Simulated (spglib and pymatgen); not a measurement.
Simulated powder pattern, Fe Kα, λ = 1.93735 Å (kinematic, ideal powder, no thermal factors, no anomalous dispersion; the 14 strongest lines at most, above 1 %, up to 2θ = 90°):

| 2θ (°) | I/Imax (%) |
|---|---|
| 21.19 | 34 |
| 21.41 | 22 |
| 23.67 | 21 |
| 27.08 | 42 |
| 37.30 | 51 |
| 37.47 | 100 |
| 38.88 | 48 |
| 42.66 | 22 |
| 61.05 | 22 |
| 62.78 | 21 |
| 63.71 | 36 |
| 65.87 | 34 |
| 74.45 | 11 |
| 74.78 | 11 |

Q: To which candidate does the pattern belong?
A) SiS2, P2₁/c (No. 14), a = 7.4453 Å, b = 7.6284 Å, c = 15.0985 Å, α = γ = 90.00°, β = 101.88°
B) SiO2, Ama2 (No. 40), a = 8.2771 Å, b = 8.8087 Å, c = 4.9620 Å, α = β = γ = 90.00°
C) SiO2, Ima2 (No. 46), a = 9.8787 Å, b = 8.5164 Å, c = 5.1014 Å, α = β = γ = 90.00°
D) MgS, P6₃mc (No. 186), a = b = 4.0346 Å, c = 6.4323 Å, α = β = 90.00°, γ = 120.00°

A: A, SiS2, P2₁/c (No. 14), a = 7.4453 Å, b = 7.6284 Å, c = 15.0985 Å, α = γ = 90.00°, β = 101.88°

Other candidates: SiO2, DFT-relaxed, Materials Project mp-554573; MgS, DFT-relaxed, Materials Project mp-1185942; SiO2, DFT-relaxed, Materials Project mp-555251.

Structure: Materials Project mp-1194773, relaxed with DFT. (spglib and pymatgen; tolerance 0.01 Å.)
